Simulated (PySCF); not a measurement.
disilanyl(trifluoro)silane (F3H5Si3), SMILES F[Si](F)(F)[SiH2][SiH3]. Atoms are numbered in the order given.

```xyz
11

Si    -2.6363     0.2092     0.3533
Si    -0.7792    -1.1841     0.0188
Si     1.1096     0.1532    -0.1321
F      0.9803     1.1946    -1.3514
F      2.4774    -0.6603    -0.3569
F      1.3014     1.0285     1.2039
H     -2.4384     0.9834     1.6145
H     -2.7479     1.1507    -0.8000
H     -3.8775    -0.6147     0.4553
H     -0.5870    -2.1240     1.1642
H     -0.8978    -1.9580    -1.2538
```

Geometry: PBE0-D3(BJ)/def2-SVP. The values are those of a single conformer.

Two levels are set side by side: PBE/pcSseg-1 (PySCF) and PBE0/pcSseg-1 (PySCF). GIAO shifts against CFCl3 (¹⁹F), TMS (²⁹Si), TMS (¹H) at the same level; non-relativistic, no solvent, atoms listed together averaged. Differences are taken from unrounded values.

```csv
quantity,PBE0
δ(²⁹Si) of Si1 (ppm),-106.4
δ(²⁹Si) of Si2 (ppm),-123.7
δ(²⁹Si) of Si3 (ppm),-34.6
"δ(¹H) of H7, H8, H9 (ppm)",4.01
"δ(¹H) of H10, H11 (ppm)",3.63
```

Q: What does PBE give, and how far is it from PBE0? (Estimate from the structure and the level; the computed values follow.)

A: 
| quantity | PBE | PBE minus PBE0 |
|---|---|---|
| δ(²⁹Si) of Si1 (ppm) | -110.8 | -4.4 |
| δ(²⁹Si) of Si2 (ppm) | -129.3 | -5.6 |
| δ(²⁹Si) of Si3 (ppm) | -34.6 | 0.1 |
| δ(¹H) of H7, H8, H9 (ppm) | 4.05 | 0.04 |
| δ(¹H) of H10, H11 (ppm) | 3.67 | 0.04 |

Rough cost on one machine, each run with all the roots and properties that it gave: PBE0 against PBE within a factor of 2.
